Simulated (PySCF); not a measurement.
Gas-phase reaction: 2 CH3SH + 2 C3H6 (cyclic) ⇌ S2 + 2 C4H10 (n-butane)

Method: PySCF energies plus ideal-gas RRHO corrections (1 bar). † marks an energy on the PBE0/def2-TZVP geometry and frequencies; other levels use their own. MP2 freezes the core. 6-31G* has spherical d functions here. Open shells (unrestricted): S2 (multiplicity 3); the rest are closed-shell singlets. B3LYP is the form with VWN-RPA correlation. MP2 isn't extrapolated to the basis-set limit.

```csv
level,"ΔH°(298 K), kJ"
B3LYP/6-31G*,(withheld)
BLYP/def2-TZVP†,(withheld)
HF/def2-TZVP†,(withheld)
M06-2X/def2-TZVP†,-163
MP2/def2-TZVPP†,-181
PBE0/def2-TZVP,-181
LDA/def2-TZVP†,-187
ωB97M-V/def2-TZVP†,(withheld)
```

Problem. Complete the blanks.

Solution. 
- B3LYP/6-31G*, ΔH°(298 K), kJ: -214
- BLYP/def2-TZVP†, ΔH°(298 K), kJ: -189
- HF/def2-TZVP†, ΔH°(298 K), kJ: -216
- ωB97M-V/def2-TZVP†, ΔH°(298 K), kJ: -173
